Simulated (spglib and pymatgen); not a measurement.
**TlNiCl$_{3}$: one structure**

```cif
data_Cl6Ni2Tl2
_chemical_formula_sum 'Tl2 Ni2 Cl6'
_space_group_name_H-M_alt 'P63/mmc'
_space_group_IT_number 194
_space_group_name_Hall '-P 6c 2c'
_cell_length_a 6.86076
_cell_length_b 6.86076
_cell_length_c 5.86128
_cell_angle_alpha 90.000
_cell_angle_beta 90.000
_cell_angle_gamma 120.000
loop_
_atom_site_label
_atom_site_type_symbol
_atom_site_symmetry_multiplicity
_atom_site_Wyckoff_symbol
_atom_site_fract_x
_atom_site_fract_y
_atom_site_fract_z
_atom_site_occupancy
Tl1 Tl 2 d 0.66667 0.33333 0.25000 1
Ni1 Ni 2 a 0.00000 0.00000 0.00000 1
Cl1 Cl 6 h 0.15958 0.31915 0.25000 1
```

Question: Treat the ions as point charges Tl +1, Ni +2, Cl -1: what are the Madelung potentials and the lattice sum per formula unit?

Answer: Ewald energy -35.01 eV per TlNiCl3 (-3378 kJ/mol). Potentials: Tl (2d) -8.28 V, Ni (2a) -15.95 V, Cl (6h) 9.94 V (zero of potential: the cell average). This is the point-charge term alone, without repulsion, polarisation or covalency.

Coordinates from mp-1205652 of the Materials Project (computed, not measured). (spglib and pymatgen; tolerance 0.01 Å.)
